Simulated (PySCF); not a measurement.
Gas-phase reaction: 3 Al(CH3)F2 + 2 C3H6 (propylene) ⇌ 3 Al(CH3)2F + 3 CHF

Method: PySCF energies plus ideal-gas RRHO corrections (1 bar). † marks an energy on the PBE0/def2-TZVP geometry and frequencies; other levels use their own. MP2 and CCSD(T) freeze the core. 6-31G* has spherical d functions here. All species are closed-shell singlets. B3LYP is the form with VWN-RPA correlation. Methyl groups turn as free rotors in Al(CH3)F2, Al(CH3)2F. Al(CH3)F2, Al(CH3)2F, CHF: computed as isolated molecules; such fragments, hydroxides, amides, oligomers or adducts are transient or little studied in the gas. MP2 isn't extrapolated to the basis-set limit; its ΔH°(298 K) is 1617.8 kJ in def2-SVP and 1627.2 kJ in def2-TZVPP. CCSD(T) isn't extrapolated to the basis-set limit; its ΔH°(298 K) is 1529.5 kJ in def2-SVP and 1531.6 kJ in def2-TZVPP. The harmonic model lacks anharmonicity and excited electronic states, which grow with temperature; levels with a mode under 35 cm⁻¹ are left out. Internal rotation in C3H6 (propylene) is treated as a harmonic vibration of one conformer, which makes the entropy rough.

```json
[
 {"level": "B3LYP/def2-TZVP†", "ΔE electronic, kJ": "1583", "ΔH°(298 K), kJ": "1529", "ΔS°(298 K), J/K": "211", "ΔG°(1200 K), kJ": "1270"},
 {"level": "BLYP/def2-TZVP†", "ΔE electronic, kJ": "1551", "ΔH°(298 K), kJ": "1498", "ΔS°(298 K), J/K": "211", "ΔG°(1200 K), kJ": "1238"},
 {"level": "CCSD(T)/def2-TZVPP†", "ΔE electronic, kJ": "1585", "ΔH°(298 K), kJ": "1532", "ΔS°(298 K), J/K": "211", "ΔG°(1200 K), kJ": "1272"},
 {"level": "HF/6-31G*", "ΔE electronic, kJ": "1520", "ΔH°(298 K), kJ": "1463", "ΔS°(298 K), J/K": "211", "ΔG°(1200 K), kJ": "1202"},
 {"level": "M06-2X/def2-TZVP†", "ΔE electronic, kJ": "1590", "ΔH°(298 K), kJ": "1537", "ΔS°(298 K), J/K": "211", "ΔG°(1200 K), kJ": "1277"},
 {"level": "MP2/def2-SVP†", "ΔE electronic, kJ": "1671", "ΔH°(298 K), kJ": "1618", "ΔS°(298 K), J/K": "211", "ΔG°(1200 K), kJ": "1358"},
 {"level": "MP2/def2-TZVPP†", "ΔE electronic, kJ": "1681", "ΔH°(298 K), kJ": "1627", "ΔS°(298 K), J/K": "211", "ΔG°(1200 K), kJ": "1368"},
 {"level": "PBE0/def2-SVP†", "ΔE electronic, kJ": "1589", "ΔH°(298 K), kJ": "1536", "ΔS°(298 K), J/K": "211", "ΔG°(1200 K), kJ": "1276"},
 {"level": "PBE0/def2-TZVP", "ΔE electronic, kJ": "1605", "ΔH°(298 K), kJ": "1552", "ΔS°(298 K), J/K": "211", "ΔG°(1200 K), kJ": "1293"},
 {"level": "r2SCAN/def2-TZVP†", "ΔE electronic, kJ": "1627", "ΔH°(298 K), kJ": "1574", "ΔS°(298 K), J/K": "211", "ΔG°(1200 K), kJ": "1314"},
 {"level": "ωB97X-V/def2-TZVP†", "ΔE electronic, kJ": "1567", "ΔH°(298 K), kJ": "1513", "ΔS°(298 K), J/K": "211", "ΔG°(1200 K), kJ": "1254"}
]
```
ΔH° is lowest at HF/6-31G* and highest at MP2/def2-TZVPP†. No reference value is set beside these.
